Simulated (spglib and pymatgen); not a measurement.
HoBO3: orthorhombic, a = 11.2714 Å, b = 6.4986 Å, c = 8.7877 Å, α = 90.00°, β = 90.00°, γ = 90.00°.

Compute d for (3 -1 -2) and (-2 3 0) and their interplanar angle.

d(3 -1 -2) = 2.614 Å, d(-2 3 0) = 2.022 Å, angle between normals 128.7°; both lie in the zone [647].

Compute d for (-1 2 -1) and (123) and their interplanar angle.

d(-1 2 -1) = 2.942 Å, d(123) = 2.136 Å, angle between normals 72.4°; both lie in the zone [4 1 -2].

Compute d for (-2 2 3) and (0 1 -1) and their interplanar angle.

d(-2 2 3) = 2.030 Å, d(0 1 -1) = 5.225 Å, angle between normals 84.8°; both lie in the zone [-5 -2 -2].

The structure is the DFT-relaxed one (GGA, GGA+U or r2SCAN) of Materials Project entry mp-752713. Worked out with spglib and pymatgen to 0.01 Å.
